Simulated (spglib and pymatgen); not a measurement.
An unreduced description of a crystal follows.

```cif
data_Rb12Sb4Se16
_chemical_formula_sum 'Rb12 Sb4 Se16'
_space_group_name_H-M_alt 'P 1'
_space_group_IT_number 1
_cell_length_a 15.27287
_cell_length_b 14.37153
_cell_length_c 18.45119
_cell_angle_alpha 88.308
_cell_angle_beta 145.868
_cell_angle_gamma 63.086
loop_
_space_group_symop_operation_xyz
  'x, y, z'
loop_
_atom_site_label
_atom_site_type_symbol
_atom_site_fract_x
_atom_site_fract_y
_atom_site_fract_z
_atom_site_occupancy
Rb1 Rb 0.43102 0.63604 0.85054 1
Rb2 Rb 0.16586 0.00482 0.08538 1
Rb3 Rb 0.60914 0.04698 0.43960 1
Rb4 Rb 0.03464 0.13604 0.45416 1
Rb5 Rb 0.60658 0.63790 0.23157 1
Rb6 Rb 0.33058 0.91390 0.45557 1
Rb7 Rb 0.34398 0.41576 0.67444 1
Rb8 Rb 0.44442 0.13790 0.06941 1
Rb9 Rb 0.21276 0.54698 0.04322 1
Rb10 Rb 0.74036 0.91576 0.07082 1
Rb11 Rb 0.16842 0.41390 0.29341 1
Rb12 Rb 0.56224 0.50482 0.48176 1
Sb1 Sb 0.64543 0.49759 0.77042 1
Sb2 Sb 0.08881 0.05421 0.71380 1
Sb3 Sb 0.12957 0.55421 0.75456 1
Sb4 Sb 0.68619 0.99759 0.81118 1
Se1 Se 0.79101 0.77722 0.91600 1
Se2 Se 0.45226 0.45423 0.57725 1
Se3 Se 0.84827 0.60414 0.65127 1
Se4 Se 0.86077 0.94766 0.80775 1
Se5 Se 0.96608 0.95423 0.09107 1
Se6 Se 0.32274 0.59757 0.94773 1
Se7 Se 0.80892 0.09757 0.43391 1
Se8 Se 0.21469 0.80368 0.51769 1
Se9 Se 0.92673 0.44766 0.87371 1
Se10 Se 0.62627 0.74812 0.07325 1
Se11 Se 0.14873 0.30368 0.45173 1
Se12 Se 0.79365 0.77458 0.41864 1
Se13 Se 0.98135 0.27722 0.10634 1
Se14 Se 0.98399 0.27458 0.60898 1
Se15 Se 0.56031 0.24812 0.00729 1
Se16 Se 0.91423 0.10414 0.71723 1
```

**Question.** Find the space group, the conventional cell and the occupied Wyckoff positions.

**Answer.** Orthorhombic, point group mmm, Pearson symbol oP32; the primitive cell holds 32 atoms. Sites, in one of the equivalent choices of origin:

Space group Pnma (No. 62); a = 9.9677 Å, b = 11.5717 Å, c = 10.3531 Å, α = β = γ = 90.00°

```json
[
 {"atom": "Rb", "site": "8d", "symmetry": "1", "x": "0.4344", "y": "0.0445", "z": "0.1982"},
 {"atom": "Rb", "site": "4c", "symmetry": ".m.", "x": "0.1380", "y": "0.2500", "z": "0.9189"},
 {"atom": "Sb", "site": "4c", "symmetry": ".m.", "x": "0.2217", "y": "0.2500", "z": "0.4796"},
 {"atom": "Se", "site": "8d", "symmetry": "1", "x": "0.1502", "y": "0.5720", "z": "0.0330"},
 {"atom": "Se", "site": "4c", "symmetry": ".m.", "x": "0.0013", "y": "0.2500", "z": "0.5952"},
 {"atom": "Se", "site": "4c", "symmetry": ".m.", "x": "0.1783", "y": "0.2500", "z": "0.2431"}
]
```

Structure: Materials Project mp-17638, relaxed with DFT. (spglib and pymatgen; tolerance 0.01 Å.)
